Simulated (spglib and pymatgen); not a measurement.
```cif
data_Cl24K8Li4Sc4
_chemical_formula_sum 'K8 Li4 Sc4 Cl24'
_space_group_name_H-M_alt 'Fm-3m'
_space_group_IT_number 225
_space_group_name_Hall '-F 4 2 3'
_cell_length_a 10.12600
_cell_length_b 10.12600
_cell_length_c 10.12600
_cell_angle_alpha 90.000
_cell_angle_beta 90.000
_cell_angle_gamma 90.000
loop_
_atom_site_label
_atom_site_type_symbol
_atom_site_symmetry_multiplicity
_atom_site_Wyckoff_symbol
_atom_site_fract_x
_atom_site_fract_y
_atom_site_fract_z
_atom_site_occupancy
K1 K 8 c 0.25000 0.25000 0.25000 1
Li1 Li 4 b 0.50000 0.50000 0.50000 1
Sc1 Sc 4 a 0.00000 0.00000 0.00000 1
Cl1 Cl 24 e 0.00000 0.00000 0.24627 1
```

Question: Treat the ions as point charges K +1, Li +1, Sc +3, Cl -1: what are the Madelung potentials and the lattice sum per formula unit?

Answer: Ewald energy -76.17 eV per K2LiScCl6 (-7349 kJ/mol). Potentials: K (8c) -7.66 V, Li (4b) -12.24 V, Sc (4a) -22.97 V, Cl (24e) 9.31 V (zero of potential: the cell average). This is the point-charge term alone, without repulsion, polarisation or covalency.

Coordinates from mp-1111932 of the Materials Project (computed, not measured). Worked out with spglib and pymatgen to 0.01 Å.
